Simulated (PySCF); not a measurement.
Homolysis of single bonds, series Al CH3-NH2. Gas-phase values, no solvent. Strings in code marks are SMILES.

These are TPSSh-D3(BJ)/def2-TZVP // B3LYP-D3(BJ)/def2-TZVP in PySCF 2.14.0 values and carry that method's errors. 

| species | dipole moment (D) |
|---|---|
| whole molecule (`[CH3][Al]([CH3])[CH3]`) | 0.00 |
| radical fragment (`[Al]([CH3])[CH3]`) | 0.38 |
| whole molecule (`[CH3][Al]([CH3])[NH2]`) | 0.71 |
| radical fragment (`[CH3][Al][NH2]`) | [?] |
| radical fragment (`[NH2]`) | 1.92 |
| whole molecule (`[CH3][Al]([NH2])[NH2]`) | 0.66 |
| radical fragment (`[NH2][Al][NH2]`) | 0.87 |
| whole molecule (`[NH2][Al]([NH2])[NH2]`) | [?] |

### Question
Fill in the missing entries.

### Answer

- radical fragment (`[CH3][Al][NH2]`), dipole moment (D): 0.88
- whole molecule (`[NH2][Al]([NH2])[NH2]`), dipole moment (D): 0.00
